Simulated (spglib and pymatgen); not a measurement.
# Hf9FeW4: one structure

This cell was written in a non-standard basis with a shifted origin.

```
Hf9FeW4
1.0
    0.00000     0.00000     8.43969
    4.35675    -7.54612     8.43969
   13.07026    -7.54612     8.43969
Fe Hf W
2 18 8
Cartesian
 12.30866  -7.37626  13.49945
  3.59524  -2.34556   9.27969
 14.93765 -10.88920  19.33077
  5.32299  -3.34308   7.66813
  9.60764  -8.93574  13.49945
  5.32299  -6.37874  15.11093
  1.93950  -1.38962   5.05976
  0.89414  -0.78608   9.27961
  7.95194  -7.89656  10.89108
 10.58090  -6.37874  11.88798
  5.32299  -3.34308  10.89108
  3.59519  -4.25737   5.05976
  3.59519  -5.46445   9.27961
 10.65300  -8.33220  17.71930
 12.30870  -9.37138  11.88798
 10.58090  -6.37874  15.11093
  7.95194  -7.89656  16.10782
  5.32299  -6.37874  11.88798
 14.93765 -10.88920  16.10782
 12.30870  -9.37138  15.11093
  9.41947  -5.70819   9.27961
  7.95195  -4.86091  11.38953
  6.48442  -4.01363   5.05976
 13.77623 -11.55975  13.49945
  7.95194  -6.55547  13.49945
  6.48442  -5.70819   9.27961
  7.95195  -4.86091   7.16969
 12.30870 -10.71247  17.71930
```

Question: Find the space group, the conventional cell and the occupied Wyckoff positions.

Answer: Hexagonal, point group 6/mmm, Pearson symbol hP28; the primitive cell holds 28 atoms. Sites, in one of the equivalent choices of origin:

Space group P6₃/mmc (No. 194); a = b = 8.714 Å, c = 8.440 Å, α = β = 90.00°, γ = 120.00°

```json
[
 {"atom": "Hf", "site": "12k", "symmetry": ".m.", "x": "0.2011", "y": "0.4023", "z": "0.0591"},
 {"atom": "Hf", "site": "6h", "symmetry": "mm2", "x": "0.5400", "y": "0.0800", "z": "0.2500"},
 {"atom": "Fe", "site": "2c", "symmetry": "-6m2", "x": "0.3333", "y": "0.6667", "z": "0.2500"},
 {"atom": "W", "site": "6h", "symmetry": "mm2", "x": "0.2246", "y": "0.1123", "z": "0.2500"},
 {"atom": "W", "site": "2a", "symmetry": "-3m.", "x": "0.0000", "y": "0.0000", "z": "0.0000"}
]
```

Structure: Materials Project mp-1194431, relaxed with DFT. Analysis: spglib and pymatgen, 0.01 Å.
